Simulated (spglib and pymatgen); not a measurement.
# BiTeO4: a form to analyse

Data:

```yaml
crystal:
  lattice:
    - [6.40534, -2.79112, 0.00000]
    - [6.40534, 2.79112, 0.00000]
    - [-4.29926, 0.00000, 9.32060]
  atoms:
    - { symbol: Bi, position: [0.68120, 0.76980, 0.84320] }
    - { symbol: Bi, position: [0.76980, 0.68120, 0.34320] }
    - { symbol: Bi, position: [0.03840, 0.96120, 0.25670] }
    - { symbol: Bi, position: [0.96120, 0.03840, 0.75670] }
    - { symbol: Te, position: [0.19160, 0.35100, 0.61560] }
    - { symbol: Te, position: [0.35100, 0.19160, 0.11560] }
    - { symbol: Te, position: [0.49320, 0.50880, 0.49650] }
    - { symbol: Te, position: [0.50880, 0.49320, 0.99650] }
    - { symbol: O, position: [0.65560, 0.14660, 0.88300] }
    - { symbol: O, position: [0.14660, 0.65560, 0.38300] }
    - { symbol: O, position: [0.08530, 0.28270, 0.40940] }
    - { symbol: O, position: [0.28270, 0.08530, 0.90940] }
    - { symbol: O, position: [0.79420, 0.35280, 0.15750] }
    - { symbol: O, position: [0.35280, 0.79420, 0.65750] }
    - { symbol: O, position: [0.48190, 0.72470, 0.41680] }
    - { symbol: O, position: [0.72470, 0.48190, 0.91680] }
    - { symbol: O, position: [0.83920, 0.36480, 0.61710] }
    - { symbol: O, position: [0.36480, 0.83920, 0.11710] }
    - { symbol: O, position: [0.30020, 0.48520, 0.08150] }
    - { symbol: O, position: [0.48520, 0.30020, 0.58150] }
    - { symbol: O, position: [0.64340, 0.20960, 0.34460] }
    - { symbol: O, position: [0.20960, 0.64340, 0.84460] }
    - { symbol: O, position: [0.71140, 0.91780, 0.09650] }
    - { symbol: O, position: [0.91780, 0.71140, 0.59650] }
```

Problem. Reduce this cell to its standard setting and name the space group.

Solution. Monoclinic, point group m, Pearson symbol mS48; the primitive cell holds 24 atoms. Sites, in one of the equivalent choices of origin:

Space group Cc (No. 9); a = 12.811 Å, b = 5.582 Å, c = 10.264 Å, α = 90.00°, β = 114.76°, γ = 90.00°

```csv
atom,site,symmetry,x,y,z
Bi,4a,1,0.2255,0.4557,0.3432
Bi,4a,1,0.4998,0.4614,0.2567
Te,4a,1,0.2713,0.0797,0.6156
Te,4a,1,0.0010,0.5078,0.4965
O,4a,1,0.4011,0.2545,0.3830
O,4a,1,0.1840,0.0987,0.4094
O,4a,1,0.0735,0.2793,0.1575
O,4a,1,0.1033,0.6214,0.4168
O,4a,1,0.1020,0.7372,0.1171
O,4a,1,0.3927,0.0925,0.0815
O,4a,1,0.4265,0.2169,0.8446
O,4a,1,0.3146,0.6032,0.0965
```

The structure is the DFT-relaxed one (GGA, GGA+U or r2SCAN) of Materials Project entry mp-863374. (spglib and pymatgen; tolerance 0.01 Å.)
